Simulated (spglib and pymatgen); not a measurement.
```cif
data_F24Lu4Rb12
_chemical_formula_sum 'Rb12 Lu4 F24'
_space_group_name_H-M_alt 'Fm-3m'
_space_group_IT_number 225
_space_group_name_Hall '-F 4 2 3'
_cell_length_a 9.41558
_cell_length_b 9.41558
_cell_length_c 9.41558
_cell_angle_alpha 90.000
_cell_angle_beta 90.000
_cell_angle_gamma 90.000
loop_
_atom_site_label
_atom_site_type_symbol
_atom_site_symmetry_multiplicity
_atom_site_Wyckoff_symbol
_atom_site_fract_x
_atom_site_fract_y
_atom_site_fract_z
_atom_site_occupancy
Rb1 Rb 8 c 0.25000 0.25000 0.25000 1
Rb2 Rb 4 b 0.50000 0.50000 0.50000 1
Lu1 Lu 4 a 0.00000 0.00000 0.00000 1
F1 F 24 e 0.00000 0.00000 0.22201 1
```

**Question.** Do the factor-group analysis of the Γ-point phonons.

**Answer.** Point group m-3m, 10 atoms in the primitive cell, 30 modes. Γ = A1g + Eg + T1g + 2T2g + 5T1u + T2u. Acoustic: T1u. IR active: 4T1u. Raman active: A1g + Eg + 2T2g. Silent: T1g + T2u. (Labels as in phonopy's character tables, standard setting.)

Structure: Materials Project mp-1206967, relaxed with DFT. By spglib and pymatgen, symprec 0.01 Å.
